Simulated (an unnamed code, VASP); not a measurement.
# CdSe (Cadmoselite): VASP beside the unnamed code, part 2 of 2

One calculation is typed for both programs; each brings its own data sets and cutoff. How far apart do they land?  The cell comes out of the VASP series on this material, whose earlier steps may have relaxed, scaled or displaced it; both programs get it as it stands.

VASP 6.6.1 and the unnamed code.

So far. Step 2 (VASP: band structure, HSE06): Spin-orbit coupling is off here; it would split degenerate levels, and it lifts a valence top of Se p states by about 0.1 eV.

## Step 3: unnamed code: band structure, HSE06

Level of this step: the unnamed code beside VASP: Kohn-Sham DFT, plane waves, HSE06 (unnamed code).

The unnamed code runs on its default PAW (the set named soft_2) files.

The same cell, functional, mesh and smearing now go to the unnamed code, which takes its cutoff from its data sets.

File input.yaml:

```yaml
crystal:
  lattice:
    - [4.3200884141, 0.0, 0.0]
    - [-2.1600442071, 3.7413063133, 0.0]
    - [0.0, 0.0, 7.0588829386]
  atoms:
    - { symbol: Cd, position: [0.3333333333, 0.6666666667, 0.0007183513] }
    - { symbol: Cd, position: [0.6666666667, 0.3333333333, 0.5007183513] }
    - { symbol: Se, position: [0.3333333333, 0.6666666667, 0.3760716487] }
    - { symbol: Se, position: [0.6666666667, 0.3333333333, 0.8760716487] }
hamiltonian:
  xc: { exchange: pbe, correlation: pbe, exx: { coeff: 0.25, omega: 0.2 } }
  pseudopotentials: { kind: paw }
kpoints:
  mp_grid: { grid: [4, 4, 2] }
  band_path:
    path:
      - [0.0, 0.0, 0.0]
      - [0.4, 0.0, 0.0]
      - [0.4, 0.2, 0.0]
      - [0.2, 0.2, 0.0]
      - [0.0, 0.0, 0.1]
      - [0.0, 0.0, 0.5]
      - [0.4, 0.0, 0.5]
      - [0.4, 0.2, 0.5]
      - [0.2, 0.2, 0.5]
      - [0.5, 0.0, 0.4]
      - [0.33333, 0.33333, 0.0]
      - [0.33333, 0.33333, 0.5]
    npoints: 1
scf:
  occupations: { method: gaussian, width: 0.05 }
  n_extra_bands: 8
output:
  forces: true
  stress: true
  eigenvalues: true
  write_density: true
  write_potential: true
  elf: true
  volumetric_format: npy
```

The run is started by

```sh
$ dft run input.yaml --threads 4 --pin off --max-ram 9216MiB --backend cpu --events-out ev --progress --plain --runs-dir out
```

Numbers of over 12 decimals in the logs are rounded to 6 here.

The program printed:

```text
Warning: output.stress: scf.convergence.dr2_threshold = 1e-7 eV (the SCF's general default) is looser than the 4e-10 eV advised for a printed stress (1e-10 eV for each atom of the cell: 4). What an SCF threshold leaves in a stress goes as its square root, and in the free energy as the threshold itself, and one threshold admits the most on a small cell: [figures from the program's tests cut] Set scf.convergence.dr2_threshold to 4e-10 eV or tighter. The threshold is an SCF's pass mark: one that does not reach it within its budget of iterations ends unconverged, or closes short of it on a stop that the run arms, and scf.convergence.dr2_threshold's page says what that costs each kind of run
Warning: output.stress: scf.exx.energy_threshold = 1e-6 eV is looser than the 4e-8 eV advised for a stress under a hybrid functional (1e-8 eV for each atom of the cell: 4). Every SCF of the exchange loop can meet its threshold on dr2 while the loop round them stops early: no threshold on dr2 bounds what that leaves in the stress. Set scf.exx.energy_threshold to 4e-8 eV or tighter. The threshold is the loop's pass mark: a loop that does not reach it within its budget of cycles ends unconverged, and scf.exx.energy_threshold's page has the law
scf.n_extra_bands = 8 over 36 filled bands (N_el = 72.0): the run solves 44 bands
Engine: dft, aarch64-unknown-linux-gnu
Pseudopotentials: kind: paw
Pseudopotential: Cd, paw, valence charge 20, recommended cutoff 420 eV (normal), Cd.paw
Pseudopotential: Se, paw, valence charge 16, recommended cutoff 420 eV (normal), Se.paw
Functional definition: unnamed
  parameter a_1 = 0.25
  parameter omega_1 = 0.2/angstrom
  exchange = pbe_x + (-a_1)*pbe_x_sr(omega_1) + a_1*exact_x_sr(omega_1)
  correlation = pbe_c
Crystal: 4 atoms, lattice volume = 114.091 Å³
Basis set: ecut = 420 eV, 2249 PW (Γ), exchange–correlation on 60×60×96 points (8 copies of the dense FFT grid, shifted against one another)
Bands: 44, of which v1, the nominal top of the filled ones, is band 36 counted from 1 (35 counted from 0)
Symmetry: 12 space group operations
Space group: P63mc (ITA 186), of the structure as read, at distance tolerance 4.9e-5 Å
k-points: 8 of 32
Non-local potential: Cd, projectors of the file, l = 0: 3, l = 1: 2, l = 2: 2, l = 3: 1
Non-local potential: Se, projectors of the file, l = 0: 2, l = 1: 2, l = 2: 3, l = 3: 1
PAW form: soft (Blöchl's): semilocal exchange-correlation on the pseudo side does not see the compensation charge
PAW frozen core: Cd, regenerated for the run's functional, and the local potential with it (the file was generated under x = pbe(κ = 0.804, μ = 0.219515), c = pbe(β = 0.066725))
PAW frozen core: Se, regenerated for the run's functional, and the local potential with it (the file was generated under x = pbe(κ = 0.804, μ = 0.219515), c = pbe(β = 0.066725))
PAW one-centre angular grid: Cd, 590 points (default); XC on 64 Gauss nodes
PAW one-centre angular grid: Se, 590 points (default); XC on 64 Gauss nodes
Initial density: superposition of atomic densities (neutral atoms: chi_scale 0, normalization atom), corrected by the library's trained network
Initial wavefunctions: pseudopotential atomic-orbital guess
Functional: x = pbe(κ = 0.804, μ = 0.219515), c = pbe(β = 0.066725), warm-up for x = pbe(κ = 0.804, μ = 0.219515) + 0.25 (exact − pbe) at short range (hse, ω = 0.2 Å⁻¹), c = pbe(β = 0.066725)
SCF iter   1: F=—  HF=-27449.504076 eV  |F-HF|=—  |Δ(HF+E_count)|=         —  Δρ=1.02e-3  dr2=1.26e-3  ethr=1.77e-3  ⟨swp⟩=8.0  Hψ=1458  notcnv=0
preconditioner: auto → none  [insulator: Δε(μ)=0.617 eV  Ē_g=12.062 eV  σ=0.050 eV  W_gap=1.00  n_scr=34 (ndim 8)  ℏωp=20.9 eV  f_vac=0.206  D(μ)=0.00/eV (n_scr^D=0)]
iter 2 solved again at ethr=5.38e-8 eV; its pass at ethr=1.76e-6 eV (dr2=3.88e-5 eV) is discarded
SCF iter   2: F=-27449.504084 eV  HF=-27449.504009 eV  |F-HF|=7.45e-5  |Δ(HF+E_count)|=   6.70e-5  Δρ=2.16e-4  dr2=3.89e-5  ethr=5.38e-8  ⟨swp⟩=2.1  Hψ=1732  notcnv=0  defer=1
SCF 1 stopped early in 2 iterations: F = -27449.504084 eV  dr2 = 3.89e-5
  greatest PAW one-centre occupation: 1.000 electrons in one spin orbital (limit 2), on the Cd atom at site 0 (counted from 0), in its partial waves of l = 0
Initial density: handed on by an earlier stage of this run
Initial wavefunctions: those handed on with the density
Functional: x = pbe(κ = 0.804, μ = 0.219515) + 0.25 (exact − pbe) at short range (hse, ω = 0.2 Å⁻¹), c = pbe(β = 0.066725)
Exchange kernel: α = 0.2500, screened, ω = 0.2000 Å⁻¹, Wigner–Seitz truncation, v(0) = 1109.1189 eV·Å³, q-mesh 4×4×2, nearest image of the exchange supercell L = 14.12 Å, pair-density grid 20×20×32, without the augmentation charges, whose exchange is taken in its separable form by FFT convolution over the k-point mesh (sized by the pseudopotential files, 27×27×48 at the most), smooth part of the exact exchange by density-matrix convolution
Frozen-core exchange: fock
SCF iter   1: F=—  HF=-27460.241781 eV  |F-HF|=—  |Δ(HF+E_count)|=         —  Δρ=6.23e-3  dr2=3.62e-2  ethr=5.40e-7  ⟨swp⟩=6.4  Hψ=1574  notcnv=0
preconditioner: auto → none  [insulator: Δε(μ)=1.555 eV  Ē_g=14.032 eV  σ=0.050 eV  W_gap=1.00  n_scr=34 (ndim 8)  ℏωp=20.9 eV  f_vac=0.205  D(μ)=0.00/eV (n_scr^D=0)]
SCF iter   2: F=—  HF=-27460.223998 eV  |F-HF|=—  |Δ(HF+E_count)|=   1.78e-2  Δρ=2.36e-3  dr2=3.82e-3  ethr=5.40e-7  ⟨swp⟩=4.0  Hψ=1216  notcnv=0
SCF iter   3: F=—  HF=-27460.241216 eV  |F-HF|=—  |Δ(HF+E_count)|=   1.72e-2  Δρ=1.57e-3  dr2=1.65e-3  ethr=5.40e-7  ⟨swp⟩=4.0  Hψ=1167  notcnv=0
SCF iter   4: F=—  HF=-27460.240956 eV  |F-HF|=—  |Δ(HF+E_count)|=   2.60e-4  Δρ=5.22e-4  dr2=2.06e-4  ethr=5.40e-7  ⟨swp⟩=3.0  Hψ=869  notcnv=0
SCF iter   5: F=—  HF=-27460.240950 eV  |F-HF|=—  |Δ(HF+E_count)|=   6.50e-6  Δρ=1.55e-5  dr2=4.21e-5  ethr=1.99e-7  ⟨swp⟩=2.0  Hψ=640  notcnv=0
SCF iter   6: F=—  HF=-27460.241258 eV  |F-HF|=—  |Δ(HF+E_count)|=   3.08e-4  Δρ=1.46e-4  dr2=2.21e-5  ethr=3.90e-10  ⟨swp⟩=5.1  Hψ=1451  notcnv=0  defer=1
SCF iter   7: F=-27460.241251 eV  HF=-27460.241251 eV  |F-HF|=7.70e-7  |Δ(HF+E_count)|=   7.54e-6  Δρ=1.57e-5  dr2=1.22e-6  ethr=3.90e-10  ⟨swp⟩=4.0  Hψ=1037  notcnv=0
SCF 2 stopped early in 7 iterations: F = -27460.241251 eV  dr2 = 1.22e-6
  Residual-converged pass: ⟨swp⟩=3.0  Hψ=696  notcnv=0  max |occ|·‖R‖ = 6.5e-6 eV (tolerance 6.7e-6 eV)  dr2=1.22e-6  dr2_onsite=6.72e-8  max |Δocc| = 1.4e-119
  greatest PAW one-centre occupation: 1.001 electrons in one spin orbital (limit 2), on the Cd atom at site 1 (counted from 0), in its partial waves of l = 1
hybrid outer 1: dexx = +1.991e-2 eV, tail = 1.27e-4 eV
Exchange kernel: α = 0.2500, screened, ω = 0.2000 Å⁻¹, Wigner–Seitz truncation, v(0) = 1109.1189 eV·Å³, q-mesh 4×4×2, nearest image of the exchange supercell L = 14.12 Å, pair-density grid 20×20×32, without the augmentation charges, whose exchange is taken in its separable form by FFT convolution over the k-point mesh (sized by the pseudopotential files, 27×27×48 at the most), smooth part of the exact exchange by density-matrix convolution
Frozen-core exchange: fock
SCF iter   1: F=—  HF=-27460.241723 eV  |F-HF|=—  |Δ(HF+E_count)|=         —  Δρ=5.10e-5  dr2=1.20e-6  ethr=8.83e-7  ⟨swp⟩=4.2  Hψ=752  notcnv=0
preconditioner: auto → none  [insulator: Δε(μ)=1.603 eV  Ē_g=13.975 eV  σ=0.050 eV  W_gap=1.00  n_scr=34 (ndim 8)  ℏωp=20.9 eV  f_vac=0.210  D(μ)=0.00/eV (n_scr^D=0)]
SCF iter   2: F=—  HF=-27460.241724 eV  |F-HF|=—  |Δ(HF+E_count)|=   9.44e-7  Δρ=1.58e-5  dr2=1.40e-7  ethr=1.54e-9  ⟨swp⟩=4.0  Hψ=1113  notcnv=0
SCF iter   3: F=—  HF=-27460.241725 eV  |F-HF|=—  |Δ(HF+E_count)|=   5.16e-7  Δρ=3.54e-6  dr2=2.35e-8  ethr=8.58e-11  ⟨swp⟩=4.2  Hψ=1048  notcnv=0
SCF iter   4: F=—  HF=-27460.241724 eV  |F-HF|=—  |Δ(HF+E_count)|=   4.86e-8  Δρ=3.56e-6  dr2=2.63e-8  ethr=1.68e-11  ⟨swp⟩=4.0  Hψ=1086  notcnv=0
SCF iter   5: F=-27460.241724 eV  HF=-27460.241724 eV  |F-HF|=3.57e-10  |Δ(HF+E_count)|=   5.93e-9  Δρ=6.19e-7  dr2=6.33e-10  ethr=1.68e-11  ⟨swp⟩=4.0  Hψ=855  notcnv=0
SCF 3 converged in 5 iterations: F = -27460.241724 eV  dr2 = 6.33e-10
  Residual-converged pass: ⟨swp⟩=3.0  Hψ=669  notcnv=0  max |occ|·‖R‖ = 6.3e-7 eV (tolerance 6.3e-7 eV)  dr2=6.34e-10  dr2_onsite=2.69e-10  max |Δocc| = 2.8e-121
  greatest PAW one-centre occupation: 1.001 electrons in one spin orbital (limit 2), on the Cd atom at site 0 (counted from 0), in its partial waves of l = 1
hybrid outer 2: dexx = +8.689e-7 eV, tail = 6.07e-8 eV, Δε = 2.95e-3 eV (about 1.01e-4 eV left of the loop's levels), ΔF = 1.39e-3 eV/Å (tail 6.84e-4)
NSCF: frozen V_eff on 12 k-points
hybrid SCF converged: 2 outer / 12 inner (+2 warm-up), last move |dexx| = 8.69e-7 eV, tail = 6.07e-8 eV
Stability not checked: this state was not tested for a lower state beside it, because the functional holds exact exchange (a hybrid, or Hartree-Fock), whose exchange loop this test does not read (fock_operator; see scf.lower_state_search)
Free energy (F): -27460.241725 eV
Frozen-core exchange: fock
Harris-Foulkes:  -27460.241725 eV  (|F-HF|=3.57e-10)
Internal energy: -27460.241725 eV  (E = F + TS)
E sigma→0 (E₀):  -27460.241725 eV
Fermi energy:    7.502231 eV
--- Per-component energies (eV) ---
  E_band       = -2002.258905
  E_kinetic    = 1248.035654
  E_local      = -12849.228188  (includes V_loc(G=0)·N_el)
  E_nonlocal   = -1124.110515
  E_hartree    = 6113.754621
  E_xc         = -448.712058
  E_vxc        = -507.417525  (∫ρ·V_xc dr)
  E_exx        = -314.369425  (= α·E_x^exact, valence–valence)
  E_paw        = -11797.363429  (= ΣΔE_a)
  E_vpaw       = -368.311773  (= ΣTr[D̂ρ^β])
  E_aug_tail   = -0.001168  (compensation charges beyond the density's cutoff)
  E_ewald      = -8284.900793
  E_core_change = -3.346427  (= ΣΔE_core)
  E_smearing   = -0.000000  (= −TS)
  E_closure    = 0.000002  (closes the sum)
  Σ components = -27460.241725   (vs F -27460.241725, Δ=3.64e-12)
--- Forces (eV/Å), atoms counted from 1 ---
  atom   1  Cd    -0.00000000     0.00000000     0.00834974
  atom   2  Cd     0.00000000    -0.00000000     0.00834974
  atom   3  Se    -0.00000000     0.00000000    -0.00838164
  atom   4  Se     0.00000000    -0.00000000    -0.00838164
  max |Σ_I F_I| component: 6.38e-5 eV/Å
--- Stress (GPa, compression-positive) ---
        1.036388       0.000000      -0.000000
        0.000000       1.036388       0.000000
       -0.000000       0.000000       0.710007
  P = ⅓ Tr σ = 0.9276 GPa (9.276 kbar)
--- Band table (eV; the first three rows and the last of 8) ---
  k-point 0: bands = [... 32 lower, 5.8998, 6.6504, 6.7001, 6.7001, 8.3033, 9.8964, 13.6174, 13.6174, ... 4 higher]
  k-point 1: bands = [... 32 lower, 6.2823, 6.2823, 6.2823, 6.2823, 10.0444, 10.0444, 13.5598, 13.5598, ... 4 higher]
  k-point 2: bands = [... 32 lower, 4.5294, 5.2767, 6.1681, 6.2975, 10.2286, 11.1878, 12.8516, 13.6324, ... 4 higher]
  k-point 7: bands = [... 32 lower, 4.5634, 4.5634, 5.4474, 5.4474, 11.4047, 11.4047, 13.2486, 13.2486, ... 4 higher]
```

Wall time 89 s (4 threads of Arm Neoverse N1, shared host); peak memory 1.1 GiB; 5.3 min of CPU time.

## Step 4: Differences

Known differences besides the PAW data sets themselves: exact exchange at q = 0 is treated differently, which shows on coarse meshes; VASP keeps PBE cores, the unnamed code makes them for the functional; the data sets hold 72 valence electrons in the unnamed code (default PAW (the set named soft_2) files) and 36 in VASP; the cutoff is 420 eV in the unnamed code and 400 eV in VASP; VASP takes a coarser grid for exact exchange (PRECFOCK = Fast). Total energies have different zeros and are not compared.

The two programs side by side:

```tsv
quantity	unnamed code	VASP	difference
gap over the path points (eV)	1.603	1.604	-0.001
```

Levels at points of the path, from each program's valence-band top (eV; 4 filled, then empty):

```tsv
k (reciprocal lattice)	unnamed code	VASP
0.000 0.000 0.000	-0.80 -0.05 0.00 0.00 1.60 3.20 6.92	-0.80 -0.05 0.00 0.00 1.60 3.20 6.92
0.400 0.000 0.000	-2.86 -1.85 -1.16 -0.72 4.14 4.34 5.80	-2.86 -1.84 -1.16 -0.72 4.15 4.34 5.81
0.400 0.200 0.000	-2.88 -2.29 -1.59 -1.46 5.15 5.37 5.58	-2.88 -2.29 -1.59 -1.46 5.16 5.37 5.59
0.200 0.200 0.000	-2.71 -2.12 -1.00 -0.90 4.48 5.51 5.95	-2.71 -2.12 -1.00 -0.90 4.49 5.52 5.96
0.000 0.000 0.100	-0.78 -0.31 -0.02 -0.02 1.84 3.21 6.93	-0.78 -0.31 -0.02 -0.02 1.85 3.22 6.93
0.000 0.000 0.500	-0.42 -0.42 -0.42 -0.42 3.34 3.34 6.86	-0.42 -0.42 -0.42 -0.42 3.35 3.35 6.88
0.400 0.000 0.500	-1.45 -1.45 -1.32 -1.32 3.98 3.98 5.92	-1.45 -1.45 -1.32 -1.32 3.99 3.99 5.92
0.400 0.200 0.500	-2.23 -2.23 -1.22 -1.22 4.55 4.55 6.47	-2.23 -2.23 -1.21 -1.21 4.55 4.55 6.48
0.200 0.200 0.500	-1.68 -1.68 -1.32 -1.32 4.73 4.73 6.21	-1.68 -1.68 -1.32 -1.32 4.73 4.73 6.22
0.500 0.000 0.400	-1.73 -1.58 -1.23 -1.22 3.68 4.13 5.78	-1.73 -1.58 -1.23 -1.22 3.69 4.14 5.78
```

Among the levels compared (up to four filled and three empty ones at each point), filled levels agree within 2 meV and empty ones within 19 meV.

## Step 5: Outcome

```
difference in gap over the path points (band structure, HSE06) : -9.0e-4 eV
```

The difference in gap over the path points is -9.0e-4 eV (band structure, HSE06), within the 0.08 eV picked in this series as the mark of a large difference. Differences of this kind measure data sets and numerical settings, not the functional's error against experiment.

[Lines on the potential files, build, host, timing and source positions are cut from VASP's logs without a mark.]

[Logs are printed without paths, hosts, clocks, repeated set-up lines and the standing remarks that a program may print on its own settings, such as how far it seeks lower states.]

[Hosts, paths, dates, database ids (printed as entryN), source tags and the programs' standing remarks are cut or masked in the printed files.]
